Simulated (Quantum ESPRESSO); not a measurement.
Input and output of a self-consistent single point for BaC2 (P1, 3 atoms in the cell) (Quantum ESPRESSO)

Computed with LDA (PZ), GBRV 1.5 ultrasoft (LDA) pseudopotentials (plane waves; Quantum ESPRESSO).

Input:

```fortran
&CONTROL
    calculation = 'scf'
    prefix = 'pwscf'
    outdir = './out'
    pseudo_dir = './'
    tprnfor = .true.
    tstress = .true.
/
&SYSTEM
    ibrav = 0
    nat = 3
    ntyp = 2
    ecutwfc = 40
    ecutrho = 200
    occupations = 'fixed'
    nbnd = 11
/
&ELECTRONS
    conv_thr = 1.0e-11
    mixing_beta = 0.3
/
ATOMIC_SPECIES
Ba   137.3270  ba_lda_v1.uspp.F.UPF
C     12.0110  c_lda_v1.2.uspp.F.UPF
CELL_PARAMETERS {angstrom}
  -2.2035200000     2.2035200000     3.6344950000
   2.2035200000    -2.2035200000     3.6344950000
   2.2035200000     2.2035200000    -3.6344950000
ATOMIC_POSITIONS {angstrom}
Ba    0.0014983936   -0.0484245555    0.0414187050
C    -0.0505553594   -0.0317505197    4.2344229172
C     0.0490547622    0.0801772787    2.9931520123
K_POINTS {automatic}
6 6 7  0 0 0
```

Output, abridged:

```
     G-vector sticks info
     --------------------
     sticks:   dense  smooth     PW     G-vecs:    dense   smooth      PW
     Sum        1293    1033    339                22799    16287    2999

     bravais-lattice index     =            0
     lattice parameter (alat)  =       9.0471  a.u.
     unit-cell volume          =     476.3593 (a.u.)^3
     number of atoms/cell      =            3
     number of atomic types    =            2
     number of electrons       =        18.00
     number of Kohn-Sham states=           11
     kinetic-energy cutoff     =      40.0000  Ry
     charge density cutoff     =     200.0000  Ry
     scf convergence threshold =      1.0E-11
     mixing beta               =       0.3000
     number of iterations used =            8  plain     mixing
     Exchange-correlation= SLA  PZ   NOGX NOGC
                           (   1   1   0   0   0   0   0)

     crystal axes: (cart. coord. in units of alat)
               a(1) = (  -0.460261   0.460261   0.759157 )
               a(2) = (   0.460261  -0.460261   0.759157 )
               a(3) = (   0.460261   0.460261  -0.759157 )

     reciprocal axes: (cart. coord. in units 2 pi/alat)
               b(1) = (  0.000000  1.086339  0.658625 )
               b(2) = (  1.086339  0.000000  0.658625 )
               b(3) = (  1.086339  1.086339  0.000000 )

     ./ba_lda_v1.uspp.F.UPF
     Pseudo is Ultrasoft + core correction, Zval = 10.0
     Using radial grid of  907 points,  7 beta functions with:
     Q(r) pseudized with  6 coefficients,  rinner =    1.700   1.700   1.700
                                                       1.700   1.700   1.700
                                                       1.700

     ./c_lda_v1.2.uspp.F.UPF
     Pseudo is Ultrasoft + core correction, Zval =  4.0
     Using radial grid of  721 points,  4 beta functions with:
     Q(r) pseudized with  8 coefficients,  rinner =    1.100   1.100   1.100

     atomic species   valence    mass     pseudopotential
     Ba               10.00   137.32700     Ba( 1.00)
     C                 4.00    12.01100     C ( 1.00)

     No symmetry found

   Cartesian axes

     site n.     atom                  positions (alat units)
         1        Ba     tau(   1) = (   0.0003130  -0.0101147   0.0086514  )
         2        C      tau(   2) = (  -0.0105598  -0.0066319   0.8844671  )
         3        C      tau(   3) = (   0.0102463   0.0167471   0.6251960  )

     number of k points=   455

     Number of k-points >= 100: set verbosity='high' to print them.

     Dense  grid:    22799 G-vectors     FFT dimensions: (  45,  45,  45)

     Smooth grid:    16287 G-vectors     FFT dimensions: (  40,  40,  40)

     Initial potential from superposition of free atoms

     starting charge      17.9872, renormalised to      18.0000

     negative rho (up, down):  9.819E-02 0.000E+00

     Self-consistent Calculation

     iteration #  1     ecut=    40.00 Ry     beta= 0.30
     Davidson diagonalization with overlap
     ethr =  1.00E-02,  avg # of iterations =  2.0

     negative rho (up, down):  9.659E-02 0.000E+00

     total energy              =     -93.31642235 Ry
     estimated scf accuracy    <       0.69329895 Ry

     iteration #  2     ecut=    40.00 Ry     beta= 0.30
     Davidson diagonalization with overlap
     ethr =  3.85E-03,  avg # of iterations =  2.0

     negative rho (up, down):  9.501E-02 0.000E+00

     total energy              =     -93.32425802 Ry
     estimated scf accuracy    <       0.10078536 Ry

     iteration #  3     ecut=    40.00 Ry     beta= 0.30
     Davidson diagonalization with overlap
     ethr =  5.60E-04,  avg # of iterations =  4.9

     negative rho (up, down):  9.356E-02 0.000E+00

     total energy              =     -93.34736511 Ry
     estimated scf accuracy    <       0.01398876 Ry

   [... 10 blocks of this kind left out ...]

     iteration # 14     ecut=    40.00 Ry     beta= 0.30
     Davidson diagonalization with overlap
     ethr =  1.16E-13,  avg # of iterations =  4.5

     negative rho (up, down):  9.232E-02 0.000E+00

     total energy              =     -93.35020467 Ry
     estimated scf accuracy    <          1.0E-11 Ry

     iteration # 15     ecut=    40.00 Ry     beta= 0.30
     Davidson diagonalization with overlap
     ethr =  1.00E-13,  avg # of iterations =  2.0

     negative rho (up, down):  9.232E-02 0.000E+00

     End of self-consistent calculation

     Number of k-points >= 100: set verbosity='high' to print the bands.

     highest occupied, lowest unoccupied level (ev):     4.4526    5.9309

!    total energy              =     -93.35020467 Ry
     estimated scf accuracy    <          4.3E-13 Ry

     The total energy is the sum of the following terms:
     one-electron contribution =     -12.23868167 Ry
     hartree contribution      =      13.10328425 Ry
     xc contribution           =     -34.66109179 Ry
     ewald contribution        =     -59.55371546 Ry

     convergence has been achieved in  15 iterations

     negative rho (up, down):  9.232E-02 0.000E+00

     Forces acting on atoms (cartesian axes, Ry/au):

     atom    1 type  1   force =    -0.00004847    0.00388252   -0.00459421
     atom    2 type  2   force =    -0.00012654   -0.00220583    0.02875866
     atom    3 type  2   force =     0.00017501   -0.00167669   -0.02416444

     Total force =     0.038143     Total SCF correction =     0.000000

     negative rho (up, down):  9.232E-02 0.000E+00
          total   stress  (Ry/bohr**3)                   (kbar)     P=      -29.32
  -0.00023046   0.00000799  -0.00004476          -33.90        1.18       -6.59
   0.00000799  -0.00023182  -0.00004819            1.18      -34.10       -7.09
  -0.00004476  -0.00004819  -0.00013565           -6.59       -7.09      -19.95

   JOB DONE.
```

The run converged in 15 iterations.

The starting cell comes from a database of computed structures (which also holds hypothetical and non-ambient phases and stackings), without a prior relaxation at this level. Its atoms were displaced at random from the sites of space group no. 139.

Cost on one core of a shared machine: roughly 8 min.
